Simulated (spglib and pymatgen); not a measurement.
# In6TeO12: a form to analyse

```yaml
crystal:
  lattice:
    - [4.74187, 2.73772, 3.01155]
    - [-4.74187, 2.73772, 3.01155]
    - [0.00000, -5.47544, 3.01155]
  atoms:
    - { symbol: In, position: [0.39371, 0.68154, 0.85954] }
    - { symbol: In, position: [0.60629, 0.31846, 0.14046] }
    - { symbol: In, position: [0.85954, 0.39371, 0.68154] }
    - { symbol: In, position: [0.14046, 0.60629, 0.31846] }
    - { symbol: In, position: [0.68154, 0.85954, 0.39371] }
    - { symbol: In, position: [0.31846, 0.14046, 0.60629] }
    - { symbol: Te, position: [0.00000, 0.00000, 0.00000] }
    - { symbol: O, position: [0.08649, 0.96002, 0.29962] }
    - { symbol: O, position: [0.91351, 0.03998, 0.70038] }
    - { symbol: O, position: [0.29962, 0.08649, 0.96002] }
    - { symbol: O, position: [0.70038, 0.91351, 0.03998] }
    - { symbol: O, position: [0.96002, 0.29962, 0.08649] }
    - { symbol: O, position: [0.03998, 0.70038, 0.91351] }
    - { symbol: O, position: [0.58114, 0.40489, 0.82450] }
    - { symbol: O, position: [0.41886, 0.59511, 0.17550] }
    - { symbol: O, position: [0.82450, 0.58114, 0.40489] }
    - { symbol: O, position: [0.17550, 0.41886, 0.59511] }
    - { symbol: O, position: [0.40489, 0.82450, 0.58114] }
    - { symbol: O, position: [0.59511, 0.17550, 0.41886] }
```

Q: What is the symmetry of this crystal? Give space group, standard cell and sites.

A: Trigonal, point group -3, Pearson symbol hR19; the primitive cell holds 19 atoms. Sites, in one of the equivalent choices of origin:

Space group R-3, hexagonal axes (No. 148); a = 9.484 Å, b = 9.484 Å, c = 9.035 Å, α = 90.00°, β = 90.00°, γ = 120.00°

| atom | site | symmetry | x | y | z |
|---|---|---|---|---|---|
| In | 18f | 1 | 0.2967 | 0.4154 | 0.0217 |
| Te | 3a | -3. | 0.0000 | 0.0000 | 0.0000 |
| O | 18f | 1 | 0.1842 | 0.1554 | 0.1154 |
| O | 18f | 1 | 0.0224 | 0.2210 | 0.3965 |

Structure: Materials Project mp-22189, relaxed with DFT. (spglib and pymatgen; tolerance 0.01 Å.)
